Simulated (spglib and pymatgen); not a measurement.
Space group Pnma (No. 62); a = 5.931 Å, b = 3.536 Å, c = 6.849 Å, α = 90.00°, β = 90.00°, γ = 90.00°

```tsv
atom	site	symmetry	x	y	z
Mn	4c	.m.	0.0291	0.2500	0.8282
Si	4c	.m.	0.2626	0.2500	0.1288
Ni	4c	.m.	0.1416	0.2500	0.4398
```

### Question
Decompose the zone-centre vibrations into irreducible representations and say which are IR or Raman active.

### Answer
Point group mmm, 12 atoms in the primitive cell, 36 modes. Γ = 6Ag + 3B1g + 6B2g + 3B3g + 3Au + 6B1u + 3B2u + 6B3u. Acoustic: B1u + B2u + B3u. IR active: 5B1u + 2B2u + 5B3u. Raman active: 6Ag + 3B1g + 6B2g + 3B3g. Silent: 3Au. (Labels as in phonopy's character tables, standard setting.)

The structure is the DFT-relaxed one (GGA, GGA+U or r2SCAN) of Materials Project entry mp-20949. Analysis: spglib and pymatgen, 0.01 Å.
